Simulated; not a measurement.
DFT, PBE, plane waves, the program's default PAW files: Cu(100) slab of 4 layers, 2x2, C adatom, atoms displaced (Cu16C), unrelaxed, 17 atoms. Basis and mesh were picked for this test and aren't claimed converged.

```yaml
cell: 5.11, 5.11, 17.02 Å; 90, 90, 90°
distance_to_the_nearest_atom: 2.03 to 2.53 Å
task: single point
k mesh: 6×6×1
hamiltonian.xc: pbe
kind_of_files: paw
scf.occupations.method: fermi_dirac
scf.occupations.width: 0.1 eV
scf.initial_density.chi_scale: 0.1
output.forces: true
binding of workers (--pin): off
k-point pools (--kpoint-pools): 1
memory maximum (--max-ram): 8GiB
accuracy: medium (default)
basis.precision: auto (default)
basis.xc_grid: 2 (default)
scf.eigensolver.kind: auto (default)
scf.convergence.dr2_threshold: 1e-07 (default)
scf.lower_state_search: light (default)
k-points after symmetry: 20
bands_at_the_start: 171
electrons: 308
plane waves at Γ: 8657
cutoff (eV): 420
FFT grid: 36×36×120
symmetry_operations: 1
```

Settings of this run: scf.mixing.algorithm = auto, scf.mixing.preconditioner = kerker; 4 threads.

```tsv
iteration	dr2 (eV)	Hψ
1	2.09e2	13680
2	7.28e1	9583
3	1.18e1	9247
4	5.68e0	4370
5	3.07e0	5997
6	1.88e0	5148
7	7.77e-1	4115
8	5.86e-1	5401
9	5.92e-1	5675
10	3.47e-1	5407
11	1.63e-1	3710
12	1.58e-1	4715
13	1.36e-1	5036
14	8.97e-2	4847
…	…	…
29	2.01e-3	5132
30	1.23e-3	4780
31	8.67e-4	4633
32	8.78e-4	3976
33	7.93e-4	3369
34	1.36e-3	4618
35	5.49e-4	4935
36	3.46e-4	4537
…	…	…
50	2.09e-7	5457
51	3.01e-7	5421
52	3.12e-7	5118
53	1.72e-7	4839
54	1.37e-7	4719
55	1.29e-7	4396
56	1.06e-7	3901
57	8.88e-8	11793
```

It converged after 57 SCF iterations.

The cycle is slow. Which setting should be changed?

One answer among several that fit: scf.mixing.preconditioner = auto (default) (17 SCF iterations) or scf.mixing.preconditioner = ldos (17 SCF iterations), all else kept. The other changes of this size gave: scf.mixing.preconditioner = local_kerker (21); scf.mixing.preconditioner = none (25); scf.mixing.preconditioner = kerker_dos (42); scf.mixing.algorithm = broyden (53). In that run the program took: scf.mixing.algorithm MSR1, scf.mixing.preconditioner LDOS, scf.eigensolver.kind band_cg, --slots 4. The first change moves the result by: energy under 0.001 meV/atom, forces (largest component) 0.097 meV/Å. Counts are of single runs.

Keys are those of the program.
